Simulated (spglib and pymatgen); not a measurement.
## K₄Nb₂Si₈O₂₃: one structure

```cif
data_K4Nb2O23Si8
_chemical_formula_sum 'K4 Nb2 Si8 O23'
_space_group_name_H-M_alt 'P-1'
_space_group_IT_number 2
_space_group_name_Hall '-P 1'
_cell_length_a 6.88261
_cell_length_b 7.96335
_cell_length_c 11.16331
_cell_angle_alpha 75.917
_cell_angle_beta 89.202
_cell_angle_gamma 72.076
loop_
_atom_site_label
_atom_site_type_symbol
_atom_site_symmetry_multiplicity
_atom_site_Wyckoff_symbol
_atom_site_fract_x
_atom_site_fract_y
_atom_site_fract_z
_atom_site_occupancy
K1 K 2 i 0.72250 0.24370 0.51900 1
K2 K 2 i 0.33260 0.70130 0.14790 1
Nb1 Nb 2 i 0.21510 0.27300 0.68980 1
Si1 Si 2 i 0.96980 0.10570 0.21220 1
Si2 Si 2 i 0.17310 0.30390 0.37600 1
Si3 Si 2 i 0.51390 0.18190 0.21480 1
Si4 Si 2 i 0.16920 0.30410 0.00480 1
O1 O 2 i 0.37480 0.29140 0.08420 1
O2 O 2 i 0.40590 0.27760 0.32490 1
O3 O 2 i 0.72690 0.23150 0.18970 1
O4 O 2 i 0.45230 0.03370 0.74600 1
O5 O 2 i 0.05070 0.52060 0.33830 1
O6 O 2 i 0.00230 0.89240 0.26050 1
O7 O 2 i 0.38580 0.40360 0.63660 1
O8 O 2 i 0.07440 0.14450 0.07790 1
O9 O 2 i 0.23030 0.28310 0.86940 1
O10 O 1 c 0.00000 0.50000 0.00000 1
O11 O 2 i 0.06890 0.18490 0.31080 1
O12 O 2 i 0.18170 0.21790 0.52350 1
```

List the strongest reflections for Cu Kα radiation (λ = 1.54184 Å).

Simulated powder pattern, Cu Kα, λ = 1.54184 Å (kinematic, ideal powder, no thermal factors, no anomalous dispersion; the 30 strongest lines at most, above 1 %, up to 2θ = 90°):

| 2θ (°) | d (Å) | I/Imax (%) | hkl |
|---|---|---|---|
| 8.18 | 10.804 | 9.5 | (001) |
| 12.77 | 6.931 | 11 | (011) |
| 13.55 | 6.534 | 12 | (100) |
| 15.07 | 5.881 | 51 | (110) |
| 15.38 | 5.762 | 13 | (-1 0 1) |
| 16.31 | 5.435 | 9.8 | (101) |
| 16.41 | 5.402 | 38 | (002) |
| 17.78 | 4.989 | 29 | (012) |
| 20.85 | 4.260 | 32 | (1 -1 0) |
| 24.27 | 3.667 | 100 | (020) |
| 27.05 | 3.296 | 14 | (211) |
| 27.14 | 3.286 | 79 | (113) |
| 27.48 | 3.246 | 31 | (-1 0 3) |
| 27.58 | 3.234 | 15 | (0 -2 1) |
| 27.82 | 3.207 | 24 | (2 1 -1) |
| 29.29 | 3.049 | 16 | (-1 1 3) |
| 30.35 | 2.945 | 9.1 | (221) |
| 30.40 | 2.940 | 39 | (220) |
| 30.90 | 2.894 | 28 | (1 1 -3) |
| 31.04 | 2.881 | 10.0 | (-2 0 2) |
| 32.31 | 2.770 | 9.7 | (014) |
| 33.34 | 2.687 | 24 | (2 -1 0) |
| 35.55 | 2.525 | 23 | (1 -1 3)+(031) |
| 35.62 | 2.520 | 17 | (-1 2 3) |
| 40.99 | 2.202 | 15 | (2 3 -1) |
| 42.44 | 2.130 | 11 | (2 -2 0) |
| 48.73 | 1.869 | 9.6 | (240)+(035) |
| 48.96 | 1.860 | 17 | (016) |
| 53.39 | 1.716 | 9.8 | (2 -3 0) |
| 53.51 | 1.713 | 9.3 | (410) |

Structure: Materials Project mp-542100, relaxed with DFT. Analysis: spglib and pymatgen, 0.01 Å.
